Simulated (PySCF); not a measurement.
Gas-phase reaction: 3 TiCl₄ + 3 H₂O + O₃ ⇌ 3 TiCl₂(OH)₂ + 3 Cl₂

Energies from PySCF, thermal terms from the rigid-rotor harmonic-oscillator model, ideal gas at 1 bar. † marks an energy on the PBE0/def2-TZVP geometry and frequencies. MP2 freezes the core. All species are closed-shell singlets. TiCl₂(OH)₂: computed as isolated molecules; such fragments, hydroxides, amides, oligomers or adducts are transient or little studied in the gas. MP2 isn't extrapolated to the basis-set limit; its ΔH°(298 K) is -154.3 kJ in def2-SVP and -147.1 kJ in def2-TZVPP. The harmonic model lacks anharmonicity and excited electronic states, which grow with temperature; levels with a mode under 35 cm⁻¹ are left out. Strong static correlation: O₃. Soft modes under 120 cm⁻¹ make the harmonic entropy rough for TiCl₄, TiCl₂(OH)₂.

ΔH° and ΔS° at 298 K: BLYP/def2-TZVP† -222 kJ, -50 J/K; HF/def2-TZVP† -439 kJ, -50 J/K; MP2/def2-TZVPP† -147 kJ, -50 J/K; PBE0/def2-QZVP† -256 kJ, -50 J/K.

Question: With the heat capacities included, give log10 K (1 bar) at 500, 1400, 1600, 1800, 2000 K from BLYP/def2-TZVP†, HF/def2-TZVP†, MP2/def2-TZVPP†, PBE0/def2-QZVP†.

Answer: 
```json
[
 {"T (K)": "500", "BLYP/def2-TZVP†": "20.8", "HF/def2-TZVP†": "43.5", "MP2/def2-TZVPP†": "13.0", "PBE0/def2-QZVP†": "24.3"},
 {"T (K)": "1400", "BLYP/def2-TZVP†": "7.2", "HF/def2-TZVP†": "15.3", "MP2/def2-TZVPP†": "4.4", "PBE0/def2-QZVP†": "8.4"},
 {"T (K)": "1600", "BLYP/def2-TZVP†": "6.4", "HF/def2-TZVP†": "13.5", "MP2/def2-TZVPP†": "3.9", "PBE0/def2-QZVP†": "7.5"},
 {"T (K)": "1800", "BLYP/def2-TZVP†": "5.7", "HF/def2-TZVP†": "12.0", "MP2/def2-TZVPP†": "3.6", "PBE0/def2-QZVP†": "6.7"},
 {"T (K)": "2000", "BLYP/def2-TZVP†": "5.3", "HF/def2-TZVP†": "10.9", "MP2/def2-TZVPP†": "3.3", "PBE0/def2-QZVP†": "6.1"}
]
```
